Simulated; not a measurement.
Worked example: self-consistent single point of HfO2 (I4mm, 3 atoms in the cell) in the unnamed code.

Level of theory: PBE, norm-conserving files (source: dft) (plane waves; the unnamed code).

```
HfO2
1.0
    0.00000     2.53238     2.53238
    2.53238     0.00000     2.53238
    2.53238     2.53238     0.00000
Hf O
1 2
Cartesian
  0.00000   0.00000   0.05000
  1.26619   1.26619   1.26619
  3.79857   3.79857   3.79857
```

Reference input (self-consistent single point, DFT, PBE, plane waves, default PAW files): basis.ecutwfc = 30.9 Ry; kpoints.mp_grid.grid = 8 8 8; hamiltonian.xc = pbe; hamiltonian.pseudopotentials = {kind: paw} (the program's default PAW files); scf.occupations.method = fermi_dirac; scf.occupations.width = 0.0015 Ry. This run's input differs from it in these lines:

Input for the unnamed code:
```diff
@@ -11,3 +11,3 @@
 basis:
-  ecutwfc: 30.9 Ry
+  ecutwfc: 182.3 Ry
 kpoints:
@@ -18,3 +18,4 @@
   pseudopotentials:
-    kind: paw
+    kind: nc
+    source: dft
 scf:
```

Log, with long lists cut:

```
SCF iter   1: F=—  HF=-8174.487641 eV  |F-HF|=—  |Δ(HF+E_count)|=         —  Δρ=1.09e-1  dr2=2.78e0  ethr=3.10e-3  ⟨swp⟩=6.2  Hψ=6215  notcnv=0
all-band conjugate gradients solve this SCF's bands
preconditioner: auto → none
SCF iter   2: F=—  HF=-8173.630787 eV  |F-HF|=—  |Δ(HF+E_count)|=   8.57e-1  Δρ=4.46e-2  dr2=5.64e-1  ethr=3.10e-3  ⟨swp⟩=3.2  Hψ=3435  notcnv=0
   [... lines left out ...]
SCF iter   5: F=—  HF=-8173.529624 eV  |F-HF|=—  |Δ(HF+E_count)|=   4.61e-5  Δρ=2.80e-3  dr2=1.21e-3  ethr=4.74e-5  ⟨swp⟩=3.0  Hψ=2055  notcnv=0
SCF iter   6: F=—  HF=-8173.529721 eV  |F-HF|=—  |Δ(HF+E_count)|=   9.74e-5  Δρ=4.79e-4  dr2=3.11e-5  ethr=3.18e-6  ⟨swp⟩=2.9  Hψ=2613  notcnv=0
SCF iter   7: F=—  HF=-8173.530077 eV  |F-HF|=—  |Δ(HF+E_count)|=   3.57e-4  Δρ=9.48e-5  dr2=8.19e-7  ethr=8.17e-8  ⟨swp⟩=2.6  Hψ=2470  notcnv=0
SCF iter   8: F=-8173.530079 eV  HF=-8173.530079 eV  |F-HF|=3.63e-8  |Δ(HF+E_count)|=   1.58e-6  Δρ=1.33e-5  dr2=1.99e-8  ethr=2.63e-10  ⟨swp⟩=8.2  Hψ=7969  notcnv=0
SCF 1 converged in 8 iterations: F = -8173.530079 eV  dr2 = 1.99e-8
Free energy (F): -8173.530079 eV
Internal energy: -8173.530079 eV  (E = F + TS)
E sigma→0 (E₀):  -8173.530079 eV
Fermi energy:    18.667019 eV
--- Forces (eV/Å), atoms counted from 1 ---
  atom   1  Hf     0.00000000     0.00000000    -0.28371632
  atom   2  O     -0.00000000    -0.00000000     0.14176071
  atom   3  O     -0.00000000     0.00000000     0.14176071
--- Stress (GPa, compression-positive) ---
        5.203511       0.000000       0.000000
        0.000000       5.203511       0.000000
        0.000000       0.000000       5.196642
  P = ⅓ Tr σ = 5.2012 GPa (52.012 kbar)
  The stress holds the Pulay correction. Without it, at fixed plane waves, as pw.x and ABINIT print it: P = 5.1941 GPa
```

The run converged in 8 iterations. Against the reference run the pressure moves little (5.23 to 5.20 GPa), the largest force moves little (0.283 to 0.284 eV/Å) and the gap on the mesh moves little (3.796 to 3.791 eV).

The starting cell has typed, rounded lattice constants, without a prior relaxation at this level. Its lattice was rescaled by up to half a per cent. One atom was moved a little off its site on purpose. Spin-orbit coupling is off. The unnamed code's pressure includes its estimate of the finite-basis (Pulay) stress.

Cost on one core of a shared machine: roughly 30 s.
